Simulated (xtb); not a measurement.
xtb input (GFN1-xTB):

```bash
xtb mol.xyz --gfn 1 --sp --chrg -1 --uhf 0
```
mol.xyz:
```
6

Si     0.47670027     0.09758039     0.07895092
Cl    -0.03080007    -1.30903185    -1.45979217
Cl    -0.53934245    -0.68873122     1.74192991
Cl    -0.80774318     1.71404676    -0.50507511
N      2.02148733     0.38438684     0.42792680
H      2.59984185     0.76634378    -0.31086515
```

End of the output:

```
         :::::::::::::::::::::::::::::::::::::::::::::::::::::
         ::                     SUMMARY                     ::
         :::::::::::::::::::::::::::::::::::::::::::::::::::::
         :: total energy             -18.797438382094 Eh    ::
         :: gradient norm              0.033595873979 Eh/a0 ::
         :: HOMO-LUMO gap              5.908585484840 eV    ::
         ::.................................................::
         :: SCC energy               -18.865985616634 Eh    ::
         :: -> electrostatic           0.126188422205 Eh    ::
         :: repulsion energy           0.071855224090 Eh    ::
         :: dispersion energy         -0.003307989550 Eh    ::
         :: halogen bond corr.         0.000000000000 Eh    ::
         :: add. restraining           0.000000000000 Eh    ::
         :: total charge              -1.000000000000 e     ::
         :::::::::::::::::::::::::::::::::::::::::::::::::::::

           -------------------------------------------------
          |                Property Printout                |
           -------------------------------------------------

    * Orbital Energies and Occupations

         #    Occupation            Energy/Eh            Energy/eV
      -------------------------------------------------------------
         1        2.0000           -0.7240491             -19.7024
       ...           ...                  ...                  ...
         4        2.0000           -0.5069288             -13.7942
         5        2.0000           -0.3946356             -10.7386
         6        2.0000           -0.3372929              -9.1782
         7        2.0000           -0.3344942              -9.1021
         8        2.0000           -0.3275990              -8.9144
         9        2.0000           -0.3192839              -8.6882
        10        2.0000           -0.3163553              -8.6085
        11        2.0000           -0.2982554              -8.1159
        12        2.0000           -0.2967637              -8.0754
        13        2.0000           -0.2953475              -8.0368
        14        2.0000           -0.2927995              -7.9675
        15        2.0000           -0.2124299              -5.7805
        16        2.0000           -0.2012372              -5.4759 (HOMO)
        17                          0.0158993               0.4326 (LUMO)
Note: The following floating-point exceptions are signalling: IEEE_DENORMAL
normal termination of xtb
        18                          0.0398380               1.0840
        19                          0.0475722               1.2945
        20                          0.0908579               2.4724
        21                          0.1184264               3.2225
        22                          0.1371749               3.7327
        23                          0.1379303               3.7533
        24                          0.1438395               3.9141
        25                          0.1448467               3.9415
        26                          0.1454417               3.9577
        27                          0.1474446               4.0122
       ...                                ...                  ...
        42                          1.7900751              48.7104
      -------------------------------------------------------------
                  HL-Gap            0.2171365 Eh            5.9086 eV
             Fermi-level           -0.0926689 Eh           -2.5217 eV

  Mulliken/CM5 charges         n(s)   n(p)   n(d)
     1Si    0.39191  0.32504   0.948  1.521  1.139
     2Cl   -0.33331 -0.29804   1.914  5.427 -0.007
     3Cl   -0.28212 -0.24196   1.908  5.383 -0.009
     4Cl   -0.33331 -0.29804   1.914  5.427 -0.007
     5N    -0.60885 -0.84704   1.473  4.136  0.000
     6H     0.16567  0.36004   0.834  0.000  0.000

Wiberg/Mayer (AO) data.
largest (>0.10) Wiberg bond orders for each atom

 ---------------------------------------------------------------------------
     #   Z sym  total        # sym  WBO       # sym  WBO       # sym  WBO
 ---------------------------------------------------------------------------
     1  14 Si   5.205 --     5 N    2.025     3 Cl   1.105     2 Cl   1.008
                             4 Cl   1.008
     2  17 Cl   1.102 --     1 Si   1.008
     3  17 Cl   1.177 --     1 Si   1.105
     4  17 Cl   1.102 --     1 Si   1.008
     5   7 N    3.070 --     1 Si   2.025     6 H    0.913
     6   1 H    0.978 --     5 N    0.913
 ---------------------------------------------------------------------------

Topologies differ in total number of bonds
Writing topology from bond orders to xtbtopo.mol

 dipole moment from electron density (au)
     X       Y       Z
  -0.6522   0.0286  -0.6213  total (Debye):    2.291

           -------------------------------------------------
          | TOTAL ENERGY              -18.797438382094 Eh   |
          | GRADIENT NORM               0.033595873979 Eh/α |
          | HOMO-LUMO GAP               5.908585484840 eV   |
           -------------------------------------------------

------------------------------------------------------------------------
------------------------------------------------------------------------
 total:
 SCF:
```

It need not be the lowest isomer of its formula. Whether it binds its extra electron was not tested at this geometry.
